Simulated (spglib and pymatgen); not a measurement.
**CdCuF₄ in I4/mcm**

Space group I4/mcm (No. 140); a = b = 5.341 Å, c = 10.286 Å, α = β = γ = 90.00°

| atom | site | symmetry | x | y | z |
|---|---|---|---|---|---|
| Cd | 4a | 422 | 0.0000 | 0.0000 | 0.2500 |
| Cu | 4d | m.mm | 0.0000 | 0.5000 | 0.0000 |
| F | 16l | ..m | 0.1814 | 0.3186 | 0.1276 |

### Question
What layers does a cut along (100) meet, and what is the surface unit cell?

### Answer
Surface mesh 5.341 Å × 10.286 Å, angle 90.0°, area 54.93 Å². The stacking repeats (up to a lateral shift) every 2.670 Å. Layers (atoms within 0.1 Å grouped), per mesh:

```
layer  height (Å)    atoms  formal charge  gap to next (Å)
-----  ----------  -------  -------------  ---------------
1            0.00       F4             -4             0.73
2            0.73       F4             -4             0.97
3            1.70  Cd2 Cu2             +8             0.97
```

With formal charges Cd +2, Cu +2, F -1: the layers are charged, but a repeat unit that starts at layer 2 has no dipole, Tasker type II (non-polar for that cut).

Structure: Materials Project mp-9075, relaxed with DFT. (spglib and pymatgen; tolerance 0.01 Å.)
